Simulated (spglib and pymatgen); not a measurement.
# Ba₂Cd₂As₃: one structure

This cell was written in a non-standard basis with a shifted origin.

```cif
data_As6Ba4Cd4
_chemical_formula_sum 'As6 Ba4 Cd4'
_space_group_name_H-M_alt 'P 1'
_space_group_IT_number 1
_cell_length_a 17.38418
_cell_length_b 19.49144
_cell_length_c 14.16768
_cell_angle_alpha 79.081
_cell_angle_beta 46.772
_cell_angle_gamma 32.860
loop_
_space_group_symop_operation_xyz
  'x, y, z'
loop_
_atom_site_label
_atom_site_type_symbol
_atom_site_fract_x
_atom_site_fract_y
_atom_site_fract_z
_atom_site_occupancy
As1 As 0.05025 0.60916 0.18345 1
As2 As 0.74226 0.60916 0.26840 1
As3 As 0.65246 0.60916 0.50166 1
As4 As 0.54314 0.60916 0.92462 1
As5 As 0.85158 0.60916 0.84544 1
As6 As 0.34447 0.60916 0.58661 1
Ba1 Ba 0.35291 0.60916 0.33683 1
Ba2 Ba 0.29809 0.60916 0.05289 1
Ba3 Ba 0.09663 0.60916 0.71717 1
Ba4 Ba 0.04181 0.60916 0.43323 1
Cd1 Cd 0.42371 0.60916 0.69966 1
Cd2 Cd 0.97101 0.60916 0.07040 1
Cd3 Cd 0.75965 0.60916 0.73345 1
Cd4 Cd 0.63507 0.60916 0.03661 1
```

### Question
Reduce this cell to its standard setting and name the space group.

### Answer
Monoclinic, point group 2/m, Pearson symbol mS28; the primitive cell holds 14 atoms. Sites, in one of the equivalent choices of origin:

Space group C2/m (No. 12); a = 17.384 Å, b = 4.598 Å, c = 12.867 Å, α = 90.00°, β = 126.65°, γ = 90.00°

```
atom  site  symmetry       x       y       z
----  ----  --------  ------  ------  ------
Ba      4i         m  0.2686  0.0000  0.6679
Ba      4i         m  0.3927  0.0000  0.0482
Cd      4i         m  0.0410  0.0000  0.3146
Cd      4i         m  0.4107  0.0000  0.3484
As      4i         m  0.0717  0.0000  0.1166
As      4i         m  0.1513  0.0000  0.7984
As      4i         m  0.3854  0.0000  0.5396
```

The structure is the DFT-relaxed one (GGA, GGA+U or r2SCAN) of Materials Project entry mp-1104453. Worked out with spglib and pymatgen to 0.01 Å.
